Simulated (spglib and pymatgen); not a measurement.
Space group I4/mmm (No. 139); a = b = 4.042 Å, c = 9.559 Å, α = β = γ = 90.00°

```json
[
 {"atom": "Nd", "site": "2a", "symmetry": "4/mmm", "x": "0.0000", "y": "0.0000", "z": "0.0000"},
 {"atom": "Si", "site": "4e", "symmetry": "4mm", "x": "0.0000", "y": "0.0000", "z": "0.3681"},
 {"atom": "Ni", "site": "4d", "symmetry": "-4m2", "x": "0.0000", "y": "0.5000", "z": "0.2500"}
]
```

In the conventional cell, repeated periodically, the Si atom at (0.0000, 0.0000, 0.3681) of the first cell is replaced by Sc; no atom relaxes.

Give the symmetry of the changed crystal and its independent sites.

Tetragonal, point group 4mm (order 8, from 16), Pearson symbol tP10. (No energy is implied.) Sites in one of the equivalent settings:

Space group P4mm (No. 99); a = 4.0421 Å, b = 4.0421 Å, c = 9.5590 Å, α = 90.00°, β = 90.00°, γ = 90.00°

```tsv
atom	site	symmetry	x	y	z
Nd	1a	4mm	0.0000	0.0000	0.0000
Si	1b	4mm	0.5000	0.5000	0.1319
Sc	1a	4mm	0.0000	0.0000	0.3681
Ni	2c	2mm.	0.0000	0.5000	0.2500
Nd	1b	4mm	0.5000	0.5000	0.5000
Si	1a	4mm	0.0000	0.0000	0.6319
Si	1b	4mm	0.5000	0.5000	0.8681
Ni	2c	2mm.	0.0000	0.5000	0.7500
```

Structure: Materials Project mp-4007, relaxed with DFT. (spglib and pymatgen; tolerance 0.01 Å.)
